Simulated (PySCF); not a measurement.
Gas-phase reaction: GaH3 + 3 OH → Ga(OH)3 + 3 H

Energies from PySCF, thermal terms from the rigid-rotor harmonic-oscillator model, ideal gas at 1 bar. † marks an energy on the PBE0/def2-TZVP geometry and frequencies; other levels use their own. MP2 and CCSD(T) freeze the core. Open shells (unrestricted): OH (multiplicity 2, electronic degeneracy 4), H (multiplicity 2); the rest are closed-shell singlets. Spin-orbit splitting is ignored; it lowers the true energy and changes the entropy of OH. B3LYP is the form with VWN-RPA correlation. Ga: all electrons, no relativistic terms. GaH3, Ga(OH)3: computed as isolated molecules; such fragments, hydroxides, amides, oligomers or adducts are transient or little studied in the gas. MP2 isn't extrapolated to the basis-set limit; its ΔH°(298 K) is -432.7 kJ in def2-SVP and -451.1 kJ in def2-TZVPP. CCSD(T) isn't extrapolated to the basis-set limit; its ΔH°(298 K) is -314.1 kJ in def2-SVP and -325.7 kJ in def2-TZVPP. The harmonic model lacks anharmonicity and excited electronic states, which grow with temperature; levels with a mode under 35 cm⁻¹ are left out.

```tsv
level	ΔE electronic, kJ	ΔH°(298 K), kJ	ΔS°(298 K), J/K	ΔG°(2500 K), kJ
B3LYP/def2-TZVP†	-270	-278	-110	-106
BLYP/def2-TZVP†	-293	-301	-110	-129
CCSD(T)/def2-TZVPP†	-318	-326	-110	-153
HF/def2-TZVP†	-141	-149	-110	24
MP2/def2-SVP†	-425	-433	-110	-260
MP2/def2-TZVPP†	-443	-451	-110	-279
PBE/def2-SVP	-389	-396	-108	-229
PBE/def2-TZVP†	-359	-367	-110	-195
PBE0/def2-SVP†	-327	-335	-110	-163
r2SCAN/def2-TZVP†	-311	-319	-110	-147
LDA/def2-TZVP†	-479	-487	-110	-314
```
ΔH° is lowest at LDA/def2-TZVP† and highest at HF/def2-TZVP†. No reference value is set beside these.
